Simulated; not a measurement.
A user runs the unnamed code on CaB2 (P1, 3 atoms in the cell) and asks whether the run is sound. The aim is a self-consistent single point with DFT, PBEsol, plane waves, default PAW files made with PBE.

Cell that was meant: a = 4.3414 Å, b = 4.3414 Å, c = 4.3414 Å, α = 60.00°, β = 60.00°, γ = 60.00°.

Part of the input:

Input for the unnamed code:
```yaml
    - { symbol: Ca, position: [0.007072, -0.000042, 0.008766] }
    - { symbol: B, position: [0.238897, 0.246791, 0.250587] }
    - { symbol: B, position: [0.754031, 0.753251, 0.740648] }
basis:
  ecutrho_ratio: 1
kpoints:
  mp_grid: { grid: [8, 8, 8], shift: [0.5, 0.5, 0.5] }
hamiltonian:
```

Log, with long lists cut:

```
WARN basis.ecutwfc = 420 eV, the default
WARN basis.ecutrho_ratio = 1 (ecutrho = 420 eV) is below the records' recommended cutoff
   [... lines left out ...]
PAW frozen core: B, regenerated for the run's functional, and the local potential with it
Initial density: superposition of atomic densities (neutral atoms: chi_scale 0, normalization atom), corrected by the library's trained network
Initial wavefunctions: pseudopotential atomic-orbital guess
Eigensolver: davidson
Functional: x = pbesol(κ = 0.804, μ = 0.12345679012345678), c = pbesol(β = 0.046)
SCF iter   1: F=—  HF=-2093.229367 eV  |F-HF|=—  |Δ(HF+E_count)|=         —  Δρ=3.71e-3  dr2=8.31e-3  ethr=1.77e-3  ⟨swp⟩=6.4  Hψ=20987  notcnv=0
all-band conjugate gradients solve this SCF's bands
preconditioner: auto → Kerker (q_TF=auto, 2.202 Å⁻¹)
SCF iter   2: F=—  HF=-2093.227970 eV  |F-HF|=—  |Δ(HF+E_count)|=   1.40e-3  Δρ=2.20e-3  dr2=3.01e-3  ethr=5.20e-5  ⟨swp⟩=1.3  Hψ=5477  notcnv=0
SCF iter   3: F=—  HF=-2093.227535 eV  |F-HF|=—  |Δ(HF+E_count)|=   4.35e-4  Δρ=2.05e-4  dr2=1.82e-5  ethr=1.88e-5  ⟨swp⟩=2.0  Hψ=4143  notcnv=0
SCF iter   4: F=—  HF=-2093.227518 eV  |F-HF|=—  |Δ(HF+E_count)|=   1.72e-5  Δρ=8.22e-5  dr2=2.61e-6  ethr=1.14e-7  ⟨swp⟩=2.3  Hψ=4918  notcnv=0
SCF iter   5: F=—  HF=-2093.227520 eV  |F-HF|=—  |Δ(HF+E_count)|=   2.41e-6  Δρ=1.80e-5  dr2=2.38e-7  ethr=1.63e-8  ⟨swp⟩=2.9  Hψ=5259  notcnv=0
SCF iter   6: F=-2093.227520 eV  HF=-2093.227520 eV  |F-HF|=1.79e-9  |Δ(HF+E_count)|=   9.78e-8  Δρ=4.61e-6  dr2=2.66e-8  ethr=6.25e-10  ⟨swp⟩=4.2  Hψ=10192  notcnv=0
SCF 1 converged in 6 iterations: F = -2093.227520 eV  dr2 = 2.66e-8
Free energy (F): -2093.227520 eV
Internal energy: -2093.216405 eV  (E = F + TS)
E sigma→0 (E₀):  -2093.221963 eV
Entropy (-TS):   -0.011115 eV (-3.705 meV/atom)
Fermi energy:    4.258265 eV
--- Forces (eV/Å), atoms counted from 1 ---
  atom   1  Ca    -0.34069917    -0.54359223    -0.23212797
  atom   2  B      0.21061992     0.26484037     0.06869785
  atom   3  B      0.13001147     0.27860064     0.16339032
--- Stress (GPa, compression-positive) ---
       -5.573861       0.991099       0.211682
        0.991099      -5.694869      -0.083562
        0.211682      -0.083562      -5.624984
  P = ⅓ Tr σ = -5.6312 GPa (-56.312 kbar)
  The stress holds the Pulay correction, which leaves out the density cutoff's part. Without it, at fixed plane waves, as pw.x and ABINIT print it …
settings of this run that can trade accuracy for cost: basis.ecutrho_ratio < 4. Do not mix this run's numbers with those of runs without the same settings …
```

Task: Can these results be used? Check the input.

Result: The run is not sound. The fault is a density cutoff or grid that is too coarse. The density and potential grid has to resolve products of orbitals and any augmentation charge. To fix it, restore the density cutoff. The run converged in 6 iterations without an error; against the sound input the free energy drops by 9.1 meV/atom, the pressure goes from -6.13 to -5.63 GPa and the largest force goes from 0.625 to 0.682 eV/Å. The full log also holds (shortened here): “WARN basis.ecutrho_ratio = 1 (ecutrho = 420 eV) is below the records' recommended cutoff”. At a fixed set of plane waves, without the program's Pulay estimate, the pressure is -5.68 GPa against -6.18 GPa.

The sound input it was made from differs as follows (other fixes are possible):
```diff
-basis:
-  ecutrho_ratio: 1
```

With that input, the run converged in 6 iterations: free energy E − TS (on the zero of these files) -2093.2002 eV; Fermi level (on the code's own zero) 4.25 eV; pressure -6.13 GPa; largest force (vector length) 0.625 eV/Å (DFT, PBEsol, plane waves, default PAW files made with PBE).

On the sound input: the starting cell was generated: these elements placed on a structure prototype, without a prior relaxation; it need not be a known phase or ordering of this composition. Its atoms were displaced at random. With a pressure of about -6 GPa the cell is away from its equilibrium volume at this level. The unnamed code's pressure includes its estimate of the finite-basis (Pulay) stress.
